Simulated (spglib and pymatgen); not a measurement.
Space group C2 (No. 5); a = 6.366 Å, b = 10.986 Å, c = 12.585 Å, α = 90.00°, β = 90.20°, γ = 90.00°

| atom | site | symmetry | x | y | z |
|---|---|---|---|---|---|
| La | 2b | 2 | 0.5000 | 0.8314 | 0.5000 |
| La | 2a | 2 | 0.0000 | 0.6670 | 0.0000 |
| Zr | 4c | 1 | 0.1802 | 0.1803 | 0.7492 |
| Ta | 4c | 1 | 0.3202 | 0.3227 | 0.2506 |
| Ta | 4c | 1 | 0.3572 | 0.0013 | 0.2487 |
| Ta | 2a | 2 | 0.0000 | 0.3302 | 0.0000 |
| Ta | 2b | 2 | 0.5000 | 0.1657 | 0.5000 |
| O | 4c | 1 | 0.1229 | 0.8785 | 0.2496 |
| O | 4c | 1 | 0.1336 | 0.1213 | 0.2509 |
| O | 4c | 1 | 0.2529 | 0.4946 | 0.2497 |
| O | 4c | 1 | 0.4081 | 0.0290 | 0.4054 |
| O | 4c | 1 | 0.3456 | 0.2837 | 0.4044 |
| O | 4c | 1 | 0.2430 | 0.1893 | 0.5850 |
| O | 4c | 1 | 0.3381 | 0.7163 | 0.0857 |
| O | 4c | 1 | 0.2533 | 0.3134 | 0.0956 |
| O | 4c | 1 | 0.0938 | 0.4710 | 0.9056 |
| O | 4c | 1 | 0.0045 | 0.3357 | 0.2913 |
| O | 4c | 1 | 0.4954 | 0.1661 | 0.2088 |

Question: Decompose the zone-centre vibrations into irreducible representations and say which are IR or Raman active.

Answer: Point group 2, 32 atoms in the primitive cell, 96 modes. Γ = 46A + 50B. Acoustic: A + 2B. IR active: 45A + 48B. Raman active: 45A + 48B. Silent: none. (Labels as in phonopy's character tables, standard setting.)

Coordinates from mp-1222999 of the Materials Project (computed, not measured). (spglib and pymatgen; tolerance 0.01 Å.)
